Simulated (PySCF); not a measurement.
SnHF2Br, SMILES [F][SnH]([F])[Br].

Geometry: B3LYP-D3(BJ)/def2-SVP. The structure was generated by enumeration; whether it is a known compound was not checked. The def2 effective core potentials stand for the cores of Sn; spin–orbit coupling is left out.

All values below come from B3LYP-D3(BJ)/def2-SVP in PySCF 2.14.0.

Frequencies are harmonic and unscaled.

Computed normal modes with their intensities:
```csv
mode,ν (cm⁻¹),IR (km/mol),Raman (Å⁴/amu),depolarisation,moving atoms (share of kinetic energy)
1,118,2.7,1.4,0.75,"F 74 %, Br 14 %, Sn 12 %"
2,144,17.8,1.8,0.65,"F 71 %, Br 15 %, Sn 12 %"
3,179,22.0,1.0,0.75,"F 81 %, Sn 18 %"
4,271,31.2,8.0,0.23,"Br 57 %, Sn 41 %"
5,538,118.1,28.7,0.65,H 95 %
6,545,47.5,19.5,0.75,H 96 %
7,642,43.4,9.8,0.07,"F 88 %, Sn 11 %"
8,651,55.2,4.0,0.75,"F 84 %, Sn 16 %"
9,1959,60.1,269.2,0.22,H 99 %
```
